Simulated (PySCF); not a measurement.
Gas-phase reaction: Si2O2 + SiCl4 ⇌ 2 SiOCl2 + Si

Method: PySCF energies (xtb for GFN2) plus ideal-gas RRHO corrections (1 bar). † marks an energy on the PBE0/def2-TZVP geometry and frequencies; other levels use their own. MP2 and CCSD(T) freeze the core. 6-31G* has spherical d functions here. Open shells (unrestricted): Si (multiplicity 3, electronic degeneracy 9); the rest are closed-shell singlets. GFN2 has no spin-polarisation term. Spin-orbit splitting is ignored; it lowers the true energy and changes the entropy of Si. B3LYP is the form with VWN-RPA correlation. Si2O2, SiOCl2: computed as isolated molecules; such fragments, hydroxides, amides, oligomers or adducts are transient or little studied in the gas. MP2 isn't extrapolated to the basis-set limit; its ΔH°(298 K) is 566.2 kJ in def2-SVP and 593.2 kJ in def2-TZVPP. CCSD(T) isn't extrapolated to the basis-set limit; its ΔH°(298 K) is 575.8 kJ in def2-SVP and 597.5 kJ in def2-TZVPP. The harmonic model lacks anharmonicity and excited electronic states, which grow with temperature; levels with a mode under 35 cm⁻¹ are left out.

```tsv
level	ΔE electronic, kJ	ΔH°(298 K), kJ	ΔS°(298 K), J/K	ΔG°(600 K), kJ
B3LYP/6-31G*	580	579	170	477
B3LYP/def2-TZVP†	581	580	169	479
CCSD(T)/def2-SVP†	577	576	169	474
GFN2-xTB	307	311	160	215
HF/def2-TZVP†	548	547	169	446
MP2/def2-SVP†	567	566	169	465
PBE/def2-SVP	579	578	167	478
PBE/def2-TZVP†	572	571	169	469
ωB97M-V/def2-TZVP†	647	646	169	545
ωB97X-V/def2-TZVP†	633	632	169	531
```
ΔH° is lowest at GFN2-xTB and highest at ωB97M-V/def2-TZVP†. No reference value is set beside these.
